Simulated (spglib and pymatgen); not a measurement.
Space group Fm-3m (No. 225); a = b = c = 8.5210 Å, α = β = γ = 90.00°

| atom | site | symmetry | x | y | z |
|---|---|---|---|---|---|
| Ba | 8c | -43m | 0.2500 | 0.2500 | 0.2500 |
| Er | 4a | m-3m | 0.0000 | 0.0000 | 0.0000 |
| Nb | 4b | m-3m | 0.5000 | 0.5000 | 0.5000 |
| O | 24e | 4m.m | 0.0000 | 0.0000 | 0.2620 |

Task: How many optical modes are there at Γ, of which symmetry, and which show in IR and Raman spectra?

Result: Point group m-3m, 10 atoms in the primitive cell, 30 modes. Γ = A1g + Eg + T1g + 2T2g + 5T1u + T2u. Acoustic: T1u. IR active: 4T1u. Raman active: A1g + Eg + 2T2g. Silent: T1g + T2u. (Labels as in phonopy's character tables, standard setting.)

Coordinates from mp-6653 of the Materials Project (computed, not measured). (spglib and pymatgen; tolerance 0.01 Å.)
